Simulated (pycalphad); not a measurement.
All values are pycalphad results on the COST 507 light-alloy database (1999) (1 atm), not direct measurements. These are 1990s assessments: newer ones move some temperatures and phases. Phase fractions are per mole of atoms.

**Question.** Give the equilibrium state of Mg-61.3Cu (at.%) at 550 K.

**Answer.** 
```
T = 550.00 K, P = 101325 Pa, N = 1 mol of atoms
G = -31416 J/mol, H = -4329 J/mol, S = 49.25 J/(mol K)  (SER reference)
chemical potentials (J/mol): Mg -27061, Cu -34166
phase             fraction      x(Mg)      x(Cu)
LAVES_C15           0.8474     0.3366     0.6634
CUMG2               0.1526     0.6667     0.3333
```

**Question.** Give the equilibrium state of Mg-61.3Cu (at.%) at 850 K.

**Answer.** 
```
T = 850.00 K, P = 101325 Pa, N = 1 mol of atoms
G = -48282 J/mol, H = 6354 J/mol, S = 64.28 J/(mol K)  (SER reference)
chemical potentials (J/mol): Mg -43903, Cu -51046
phase             fraction      x(Mg)      x(Cu)
LAVES_C15           0.8565     0.3548     0.6452
LIQUID              0.1435     0.5792     0.4208
```

Database names, with the compositions (at.%) that they take in these runs: LAVES_C15: Cu 65-67 Mg 33-35; CUMG2: Mg 67 Cu 33.
